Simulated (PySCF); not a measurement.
Gas-phase reaction: 2 AgCl → Ag2 + 2 Cl

Energies from PySCF, thermal terms from the rigid-rotor harmonic-oscillator model, ideal gas at 1 bar. † marks an energy on the PBE0/def2-TZVP geometry and frequencies; other levels use their own. MP2 and CCSD(T) freeze the core. Open shells (unrestricted): Cl (multiplicity 2, electronic degeneracy 6); the rest are closed-shell singlets. Spin-orbit splitting is ignored; it lowers the true energy and changes the entropy of Cl. B3LYP is the form with VWN-RPA correlation. Ag: scalar-relativistic def2 core potential, no spin-orbit coupling. MP2 isn't extrapolated to the basis-set limit; its ΔH°(298 K) is 408.5 kJ in def2-SVP and 449.5 kJ in def2-TZVPP. CCSD(T) isn't extrapolated to the basis-set limit; its ΔH°(298 K) is 393.5 kJ in def2-SVP and 434.4 kJ in def2-TZVPP. The harmonic model lacks anharmonicity and excited electronic states, which grow with temperature; levels with a mode under 35 cm⁻¹ are left out.

ΔH° and ΔS° at 298 K: B3LYP/def2-TZVP† 413 kJ, 102 J/K; BLYP/def2-TZVP† 399 kJ, 102 J/K; CCSD(T)/def2-TZVPP† 434 kJ, 102 J/K; M06-2X/def2-TZVP† 468 kJ, 102 J/K; MP2/def2-SVP† 409 kJ, 102 J/K; PBE/def2-SVP 446 kJ, 102 J/K.

Q: With the heat capacities included, give log10 K (1 bar) at 600, 800, 1000, 1600, 2000 K from B3LYP/def2-TZVP†, BLYP/def2-TZVP†, CCSD(T)/def2-TZVPP†, M06-2X/def2-TZVP†, MP2/def2-SVP†, PBE/def2-SVP.

A: 
| T (K) | B3LYP/def2-TZVP† | BLYP/def2-TZVP† | CCSD(T)/def2-TZVPP† | M06-2X/def2-TZVP† | MP2/def2-SVP† | PBE/def2-SVP |
|---|---|---|---|---|---|---|
| 600 | -30.5 | -29.4 | -32.4 | -35.3 | -30.2 | -33.4 |
| 800 | -21.5 | -20.6 | -22.9 | -25.1 | -21.2 | -23.7 |
| 1000 | -16.1 | -15.4 | -17.2 | -19.0 | -15.9 | -17.8 |
| 1600 | -7.9 | -7.5 | -8.6 | -9.7 | -7.8 | -9.0 |
| 2000 | -5.2 | -4.8 | -5.7 | -6.6 | -5.1 | -6.0 |
